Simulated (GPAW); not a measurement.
# Worked example: self-consistent single point of HgRuO₃ (P1, 5 atoms in the cell) in GPAW

Method of the run: PBEsol, GPAW PAW datasets PBEsol (made by gpaw-setup) (plane waves; GPAW).

The input file:

```python
from ase import Atoms
from ase.units import GPa
from gpaw import GPAW, PW, FermiDirac

atoms = Atoms(['Hg', 'Ru', 'O', 'O', 'O'],
              cell=[[3.944330, 0.000000, 0.000000],
                    [0.000000, 3.944330, 0.000000],
                    [0.000000, 0.000000, 3.944330]],
              positions=[[0.080646, 0.076307, 0.092921],
                         [1.982649, 1.911982, 2.000556],
                         [1.897061, 2.035542, -0.034000],
                         [0.038173, 1.936094, 1.924896],
                         [1.917962, -0.043427, 1.932122]],
              pbc=True)

calc = GPAW(mode=PW(950),
            xc='PBEsol',
            kpts=(5, 5, 5),
            occupations=FermiDirac(0.136),
            nbands=-9,
            convergence={'forces': 0.001},
            symmetry={'symmorphic': False, 'tolerance': 0.0005},
            maxiter=120,
            txt='-')

atoms.calc = calc

energy = atoms.get_potential_energy()
print('Energy (eV):', round(energy, 6))
forces = atoms.get_forces()
print('Forces (eV/Ang):')
print(forces.round(5))
stress = atoms.get_stress()
print('Stress (GPa, Voigt):', (stress / GPa).round(4))
```

The program printed (abridged):

```
Input parameters:
  convergence: {forces: 0.001}
  kpts: [5 5 5]
  maxiter: 120
  mode: {ecut: 950.0,
         name: pw}
  nbands: -9
  occupations: {fixmagmom: False,
                name: fermi-dirac,
                width: 0.136}
  symmetry: {symmorphic: False,
             tolerance: 0.0005}
  xc: PBEsol

species:
  Hg:
    name: Mercury
    Z: 80.0
    valence: 18
    core: 62
    charge: 0.0
    file: Hg.PBEsol.gz

    # Using partial waves for Hg as LCAO basis

  Ru:
    name: Ruthenium
    Z: 44.0
    valence: 16
    core: 28
    charge: 0.0
    file: Ru.PBEsol.gz

    # Using partial waves for Ru as LCAO basis

  O:
    name: Oxygen
    Z: 8.0
    valence: 6
    core: 2
    charge: 0.0
    file: O.PBEsol.gz

    # Using partial waves for O as LCAO basis

Reference energy: -662294.228113  # eV

Spin-paired calculation

Convergence criteria:
 Maximum [total energy] change in last 3 cyles: 0.0005 eV / valence electron
 Maximum integral of absolute [dens]ity change: 0.0001 electrons / valence electron
 Maximum integral of absolute [eigenst]ate change: 4e-08 eV^2 / valence electron
 Maximum change in the atomic [forces] across last 2 cycles: 0.001 eV/Ang OR
Maximum error relative to the maximum force is below inf
 Maximum number of scf [iter]ations: 120

Symmetries present (total): 1
Symmetries with fractional translations: 0
125 k-points: 5 x 5 x 5 Monkhorst-Pack grid
63 k-points in the irreducible part of the Brillouin zone
       k-points in crystal coordinates                weights
   0:     0.00000000    0.00000000    0.00000000          1/125
   1:     0.00000000    0.00000000    0.20000000          2/125
   2:     0.00000000    0.00000000    0.40000000          2/125
   [... 7 lines left out ...]
          ...
  62:     0.40000000    0.40000000    0.40000000          2/125

Wave functions: Plane wave expansion
  Cutoff energy: 950.000 eV
  Number of coefficients (min, max): 4054, 4095
  Pulay-stress correction: 0.000000 eV/Ang^3 (de/decut=0.000000)

Occupation numbers: Fermi-Dirac:
  width: 0.1360  # eV

Eigensolver

Densities:
  Coarse grid: 30*30*30 grid
  Fine grid: 60*60*60 grid
  Total Charge: 0.000000

Density mixing:
  Method: separate
  Backend: pulay
  Linear mixing parameter: 0.05
  old densities: 5
  Damping of long wavelength oscillations: 50

Hamiltonian:
  XC and Coulomb potentials evaluated on a 60*60*60 grid
  External potential:
    NoExternalPotential

XC parameters: PBEsol with 2 nearest neighbor stencil

Number of atoms: 5
Number of atomic orbitals: 37
Number of bands in calculation: 35
Number of valence electrons: 52
Bands to converge: occupied

Density initialized from atomic densities
  35 bands from LCAO basis set

Atomic positions and initial magnetic moments

Positions:
   0 Hg     0.080646    0.076307    0.092921    ( 0.0000,  0.0000,  0.0000)
   1 Ru     1.982649    1.911982    2.000556    ( 0.0000,  0.0000,  0.0000)
   2 O      1.897061    2.035542   -0.034000    ( 0.0000,  0.0000,  0.0000)
   3 O      0.038173    1.936094    1.924896    ( 0.0000,  0.0000,  0.0000)
   4 O      1.917962   -0.043427    1.932122    ( 0.0000,  0.0000,  0.0000)

Unit cell:
           periodic     x           y           z      points  spacing
  1. axis:    yes    3.944330    0.000000    0.000000    30     0.1315
  2. axis:    yes    0.000000    3.944330    0.000000    30     0.1315
  3. axis:    yes    0.000000    0.000000    3.944330    30     0.1315

  Lengths:   3.944330   3.944330   3.944330
  Angles:   90.000000  90.000000  90.000000

Effective grid spacing dv^(1/3) = 0.1315

     iter     time        total  log10-change:
                         energy   eigst   dens  force
iter:   1 --:--:--   -38.115128
iter:   2 --:--:--   -34.642298   -1.18  -1.11
iter:   3 --:--:--   -31.437418   -1.24  -1.15
iter:   4 --:--:--   -30.668895   -1.44  -1.31
iter:   5 --:--:--   -31.420832   -1.61  -1.52
iter:   6 --:--:--   -31.225008   -2.13  -1.56
iter:   7 --:--:--   -30.555139   -1.94  -1.65
iter:   8 --:--:--   -30.528575   -2.92  -2.26
iter:   9 --:--:--   -30.518494   -3.58  -2.55
iter:  10 --:--:--   -30.518316c  -4.26  -2.84
iter:  11 --:--:--   -30.518087c  -4.17  -2.98
iter:  12 --:--:--   -30.518476c  -5.03  -3.34
iter:  13 --:--:--   -30.518447c  -5.41  -3.35
iter:  14 --:--:--   -30.518098c  -5.96  -3.41
iter:  15 --:--:--   -30.518099c  -6.74  -3.53
iter:  16 --:--:--   -30.518103c  -5.53  -3.57
iter:  17 --:--:--   -30.517926c  -6.37  -3.88
iter:  18 --:--:--   -30.517981c  -6.19  -3.97
iter:  19 --:--:--   -30.517933c  -7.31  -4.17c
iter:  20 --:--:--   -30.517921c  -7.26  -4.32c
iter:  21 --:--:--   -30.517927c  -8.17c -4.64c
iter:  22 --:--:--   -30.517950c  -7.63c -4.72c -2.45
iter:  23 --:--:--   -30.517949c  -9.23c -4.84c -3.76c

Converged after 23 iterations.

Dipole moment: (-3.241334, -0.292876, -0.867615) |e|*Ang

Energy contributions relative to reference atoms: (reference = -662294.228113)

Kinetic:        +35.143306
Potential:      -36.644660
External:        +0.000000
XC:             -26.852057
Entropy (-ST):   -0.257871
Local:           -2.035602
SIC:             +0.000000
--------------------------
Free energy:    -30.646885
Extrapolated:   -30.517949

Showing only first 2 kpts
 Kpt  Band  Eigenvalues  Occupancy
  0    24      4.79487    2.00000
  0    25      4.99425    2.00000
  0    26      5.15854    2.00000
  0    27      5.37291    1.99998

  1    24      4.77818    2.00000
  1    25      5.88379    1.99919
  1    26      6.01279    1.99792
  1    27      6.41336    1.96116

Fermi level: 6.94674

No gap
No difference between direct/indirect transitions
Energy (eV): -30.517949

Forces in eV/Ang:
  0 Hg   -0.06259   -0.33626   -0.06450
  1 Ru    0.24357    0.51971   -0.12827
  2 O     0.19742   -0.28621    0.19746
  3 O    -0.55243   -0.07605    0.00765
  4 O     0.17466    0.18333   -0.01315

Stress tensor:
     0.060114    -0.003356    -0.001125
    -0.003356     0.060460    -0.001481
    -0.001125    -0.001481     0.049881
Stress (GPa, Voigt): [ 9.6313  9.6867  7.9918 -0.2373 -0.1802 -0.5377]
```

The run converged in 23 iterations. GPAW prints stress with tension positive.

At such cutoffs GPAW's stress carries a finite-basis (Pulay) error, which enters relaxed cells too; its log prints stress with tension positive.

The starting cell comes from a database of computed structures (which also holds hypothetical and non-ambient phases and stackings), without a prior relaxation at this level. Its atoms were displaced at random from the sites of space group no. 221. Spin-orbit coupling is off. Spin polarisation is off.

Cost on one core of a shared machine: roughly 5 min.
